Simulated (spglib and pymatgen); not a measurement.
Ti2MnFeO6: a form to analyse

```
CELL_PARAMETERS angstrom
      5.15485     0.00000     0.00000
     -2.55239     4.48562     0.00000
     -2.50561    -1.52078     4.79360
ATOMIC_POSITIONS crystal
  Ti 0.28870 0.14490 0.43600
  Ti 0.70820 0.85470 0.56160
  Mn 0.28340 0.64350 0.92570
  Fe 0.70740 0.35480 0.06560
  O  0.77690 0.21500 0.74120
  O  0.52020 0.56450 0.73260
  O  0.16710 0.95530 0.73190
  O  0.22250 0.78200 0.26900
  O  0.49110 0.43480 0.26620
  O  0.83440 0.05040 0.27010
```

Question: Write the same structure as an XYZ file.

Answer: 
```xyz
10
Lattice="5.1548 0.0000 0.0000 -2.5524 4.4856 0.0000 -2.5056 -1.5208 4.7936" Properties=species:S:1:pos:R:3 pbc="T T T"
Ti     0.0259    -0.0131     2.0900
Ti     0.0620     2.9798     2.6921
Mn    -2.5010     1.4787     4.4374
Fe     2.5766     1.4917     0.3145
O      1.5989    -0.1628     3.5530
O     -0.5949     1.4180     3.5118
O     -3.4108     3.1721     3.5084
O     -1.5230     3.0987     1.2895
O      0.7548     1.5455     1.2761
O      3.4958    -0.1847     1.2948
```

Structure: Materials Project mp-1217127, relaxed with DFT. By spglib and pymatgen, symprec 0.01 Å.
